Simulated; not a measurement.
**TiGe in Pm-3m**

Space group Pm-3m (No. 221); a = 3.1933 Å, b = 3.1933 Å, c = 3.1933 Å, α = 90.00°, β = 90.00°, γ = 90.00°

| atom | site | symmetry | x | y | z |
|---|---|---|---|---|---|
| Ti | 1a | m-3m | 0.0000 | 0.0000 | 0.0000 |
| Ge | 1b | m-3m | 0.5000 | 0.5000 | 0.5000 |

### Question
What layers does a cut along (001) meet, and what is the surface unit cell?

### Answer
Surface mesh 3.193 Å × 3.193 Å, angle 90.0°, area 10.20 Å². The stacking repeats (up to a lateral shift) every 3.193 Å. Layers (atoms within 0.1 Å grouped), per mesh:

```json
[
 {"layer": "1", "height (Å)": "0.00", "atoms": "Ge", "gap to next (Å)": "1.60"},
 {"layer": "2", "height (Å)": "1.60", "atoms": "Ti", "gap to next (Å)": "1.60"}
]
```

The structure was relaxed: PBE, not spin-polarised, no dispersion term. This is a model phase: the elements were set into a structure type, and it need not exist. (spglib and pymatgen; tolerance 0.01 Å.)
